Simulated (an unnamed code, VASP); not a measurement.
# Cross-check of YSiSn (YSiSn in the AlB2 type) between VASP and the unnamed code, part 2 of 2

Aim: how closely do two programs agree when they are given the same cell, functional and k mesh? The cell is generated by rule, not measured, and may not be a known phase. The cell is taken from a series of runs on this material, whose earlier steps may have relaxed, scaled, displaced or heated it; both programs get it as it stands.

VASP 6.6.1 and the unnamed code.

So far: Starting point; VASP: relaxation of cell and atoms, PBE, pair 1; the unnamed code: relaxation of cell and atoms, PBE, pair 1.

## (4) Comparison

Known differences besides the potentials themselves: the cutoff is 420 eV in the unnamed code and 500 eV in VASP; the unnamed code adds a Pulay correction to the stress that steers its cell, VASP none. Total energies have different zeros and are not compared.

Compared:

| quantity | unnamed code | VASP | difference |
| --- | --- | --- | --- |
| volume (Å³) | 71.57 | 71.50 | +0.09 % |
| edge a after relaxation, in the typed setting (Å) | 4.594 | 4.592 | +0.05 % |
| edge c after relaxation, in the typed setting (Å) | 3.916 | 3.915 | +0.00 % |

## (5) VASP: relaxation of cell and atoms, PBE, pair 2

The relaxed volume is the usual yardstick between codes: in a stiff, nearly cubic crystal its relative difference is about their pressure difference at one cell divided by the bulk modulus.

INCAR

```
SYSTEM = YSiSn
PREC = Accurate
ENCUT = 500
EDIFF = 1E-07
NELM = 120
ISMEAR = 0
SIGMA = 0.1
LREAL = .FALSE.
ALGO = Normal
GGA = PE
NBANDS = 20
LASPH = .TRUE.
LORBIT = 11
LWAVE = .FALSE.
LCHARG = .FALSE.
ISIF = 3
IBRION = 2
NSW = 80
EDIFFG = -0.005
GGA_COMPAT = .FALSE.
NELMIN = 4
KPAR = 2
```

POSCAR

```
YSiSn
1.0
    4.6027180000      0.0000000000      0.0000000000
   -2.3013590000      3.9860710000      0.0000000000
    0.0000000000      0.0000000000      3.9171090000
Y Si Sn
1 1 1
Direct
    0.0000000000      0.0000000000      0.0000000000
    0.3333332497      0.6666664994      0.5000001276
    0.6666666249      0.3333332497      0.5000001276
```

KPOINTS

```
Automatic mesh
0
Gamma
9 9 8
0 0 0
```

Potentials, in the order of the species: Y_sv, Si and Sn_d (PBE family, release 64).

Started as:

```bash
$ mpirun -np 2 vasp_std
```

Numbers of over 12 decimals in the logs are rounded to 6 here.

Log:

```text
[... set-up lines as in an earlier step ...]
 entering main loop
       N       E                     dE             d eps       ncg     rms          rms(c)
DAV:   1     0.196020681387E+03    0.19602E+03   -0.14068E+04  2420   0.169E+03
DAV:   2     0.750589789199E+00   -0.19527E+03   -0.18932E+03  2424   0.413E+02
DAV:   3    -0.165274760363E+02   -0.17278E+02   -0.16621E+02  2928   0.106E+02
DAV:   4    -0.174709324588E+02   -0.94346E+00   -0.91999E+00  3800   0.214E+01
[...]
DAV:  14    -0.165685949652E+02    0.22599E-06   -0.60309E-07  3032   0.450E-03    0.190E-03
DAV:  15    -0.165685948324E+02    0.13280E-06   -0.42843E-08  1884   0.166E-03    0.120E-03
DAV:  16    -0.165685947829E+02    0.49483E-07   -0.13365E-08  1692   0.131E-03
   1 F= -.16568595E+02 E0= -.16565155E+02  d E =-.165686E+02
[...]
2 F= -.16569052E+02 E0= -.16565680E+02  d E =-.456812E-03
[...]
3 F= -.16569052E+02 E0= -.16565679E+02  d E =-.457130E-03
[...]
4 F= -.16569131E+02 E0= -.16565782E+02  d E =-.792403E-04
 trial-energy change:   -0.000079  1 .order   -0.000078   -0.000136   -0.000021
 step:   1.1697(harm=  1.1783)  dis= 0.00000  next Energy=   -16.569133 (dE=-0.811E-04)
 reached required accuracy - stopping structural energy minimisation
```

OUTCAR, selected parts (step 5):

```text
  Total        0.0042060      0.0042060      0.0128877      0.0000000      0.0000000      0.0000000
  in kB        0.0939041      0.0939041      0.2877365      0.0000000      0.0000000      0.0000000
  external PRESSURE =       0.1585149 kB  Pullay stress =       0.0000000 kB

 POSITION                                       TOTAL-FORCE (eV/Angst)
 -----------------------------------------------------------------------------------
     -0.00000      0.00000      0.00000        -0.000000      0.000000      0.000000
     -0.00000      2.65122      1.96480         0.000000      0.000000      0.000000
      2.29602      1.32561      1.96480         0.000000     -0.000000      0.000000
 -----------------------------------------------------------------------------------
    total drift:                                0.000000      0.000141     -0.000324

  FREE ENERGIE OF THE ION-ELECTRON SYSTEM (eV)
  ---------------------------------------------------
  free  energy   TOTEN  =       -16.5691311531 eV

  energy  without entropy=      -16.5624327648  energy(sigma->0) =      -16.56578196

[... 1 part as in an earlier step ...]

[... 3 further parts left out ...]
[key lines of the parts left out:]
E-fermi :   6.6760
```

## (6) the unnamed code: relaxation of cell and atoms, PBE, pair 2

The same cell, functional, mesh and smearing now go to the unnamed code, which takes its cutoff from its data sets.

The cell is taken from a series of runs on this material, whose earlier steps may have relaxed, scaled, displaced or heated it; both programs get it as it stands.

input.yaml

```yaml
crystal:
  lattice:
    - [4.602717774, 0.0, 0.0]
    - [-2.301358887, 3.9860705187, 0.0]
    - [0.0, 0.0, 3.9171090694]
  atoms:
    - { symbol: "Y", position: [0.0, 0.0, 0.0] }
    - { symbol: Si, position: [0.3333333333, 0.6666666667, 0.5] }
    - { symbol: Sn, position: [0.6666666667, 0.3333333333, 0.5] }
kpoints:
  mp_grid: { grid: [9, 9, 8] }
hamiltonian:
  xc: pbe
  pseudopotentials: { kind: paw, paw: { folder: soft_1 } }
scf:
  occupations: { method: gaussian, width: 0.1 }
output:
  forces: true
  stress: true
  eigenvalues: true
relax:
  adjacent_minimum: "off"
  f_tol: 0.005
  max_steps: 80
  cell: { stress_tol: 0.05 }
```

Started as:

```bash
$ dft run input.yaml --threads 4 --pin off --max-ram 12288MiB --backend cpu --events-out ev --progress --plain --runs-dir out
```

Log:

```text
[...]
Crystal: 3 atoms, lattice volume = 71.866 Å³
Basis set: ecut = 420 eV, 1411 PW (Γ), exchange–correlation on 64×64×54 points (8 copies of the dense FFT grid, shifted against one another)
Bands: 19, of which v1, the nominal top of the filled ones, is band 15 counted from 1 (14 counted from 0)
Symmetry: 12 space group operations
[...]
k-points: 60 of 648 (time reversal used)
[...]
--- Relaxed structure (3 steps of the walk, 3 accepted, 1 SCFs on fresh bases) ---
[...]
cell:  # Å, volume = 71.8449 Å³
    - [4.593434, -5.153411061134153e-19, -1.4737241442473652e-19]
    - [-2.296717, 3.978031, 0]
    - [-1.25420208118323e-19, 0, 3.931788]
  atoms:
    - { symbol: Y, position: [0, 0, 0] }
    - { symbol: Si, position: [0.333333, 0.666667, 0.500000] }
    - { symbol: Sn, position: [0.666667, 0.333333, 0.500000] }
[key lines of the parts left out:]
SCF converged after 4 iterations
Free energy (F): -10509.661902 eV
Fermi energy:    10.730535 eV
P = ⅓ Tr σ = -0.0003 GPa (-0.003 kbar)
```

Run time: 16 s. Hardware: 4 threads of Arm Neoverse N1, shared host; peak memory 0.46 GiB.

## (7) Comparison

Both answers:

| quantity | unnamed code | VASP | difference |
| --- | --- | --- | --- |
| volume (Å³) | 71.84 | 71.76 | +0.12 % |
| edge a after relaxation, in the typed setting (Å) | 4.593 | 4.592 | +0.03 % |
| edge c after relaxation, in the typed setting (Å) | 3.932 | 3.930 | +0.06 % |

## (8) Outcome

```json
{"difference in volume (relaxation of cell and atoms, PBE, pair 1)": "0.093 %", "difference in volume (relaxation of cell and atoms, PBE, pair 2)": "0.12 %"}
```

The difference in volume is 0.12 % (relaxation of cell and atoms, PBE, pair 2), within the 1.2 % picked in this series as the mark of a large difference, as far as the stopping tolerances let one tell. 1 further pair of this series is not shown here. How closely two codes agree says nothing of how well the functional describes the real material.

[Lines on the potential files, build, host, timing and source positions are cut from VASP's logs without a mark.]

[Logs are printed without paths, hosts, clocks, repeated set-up lines and the standing remarks that a program may print on its own settings, such as how far it seeks lower states.]

[Hosts, paths, dates, database ids (printed as entryN), source tags and the programs' standing remarks are cut or masked in the printed files.]

[VASP runs that did not converge can be left out without a line of their own.]
